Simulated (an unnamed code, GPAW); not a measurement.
# Polarising 2H-MoS2 under 2H-WSSe, AA with a field along the normal

The dipole of the cell at several fields, atoms fixed. What does the strongest field give, and what length does the slope stand for?

**Method.** GPAW 26.7.0, plane waves (400 eV), PAW setups, PBE, 12×12 mesh, a dipole layer in the vacuum; geometry relaxed without an applied field with the unnamed code. The cell's area is 8.79 Å², and e/ε0 = 180.95 V Å.

Results, with one row withheld:

```tsv
field (V/Å)	dipole (e Å)
−0.2	−0.1350
−0.1	−0.0836
−0.05	−0.0579
0.05	−0.0064
0.1	0.0194
0.2	0.0712
0.3	?
```

To predict: What is the dipole at 0.3 V/Å?

**Working.** A line through the 6 points has the slope α = 0.515 e Å per V/Å and the intercept p₀ = −0.0321 e Å (r.m.s. residual 1.1e−04). At 0.3 V/Å it gives p = −0.0321 + 0.515 × 0.3 = 0.1226 e Å; the run gives 0.1236 e Å, so the response stays linear to 0.7 % of the induced part. Dividing by ε0 and the area: α/(ε0 A) = 0.515 × 180.95 / 8.79 = 10.61 Å, against 9.98 Å between the outer nuclei. For a gapped layer this length is t(1 − 1/ε), so it fixes ε only once a thickness t is chosen.

Caveats: This is the electronic response alone; ions that move would add to it in polar layers. No run was spin-polarised, so magnetic states weren't tested. Spin-orbit coupling is left out, which matters for the heavier atoms here.

Measured cost of this study's runs, whether or not they are used above (MoWSeS3, 6 atoms), on shared hosts:

| program | run | level | k-mesh | cutoff | hardware | runs | wall time |
| --- | --- | --- | --- | --- | --- | --- | --- |
| unnamed code | cell relaxation | PBE+D3(BJ) | 12×12×1 | 420 eV | 4 threads of Intel Xeon Platinum 8559C (Emerald Rapids) | 1 | 30 s |

[Logs are printed without paths, hosts, clocks, repeated set-up lines and the standing remarks that a program may print on its own settings, such as how far it seeks lower states.]
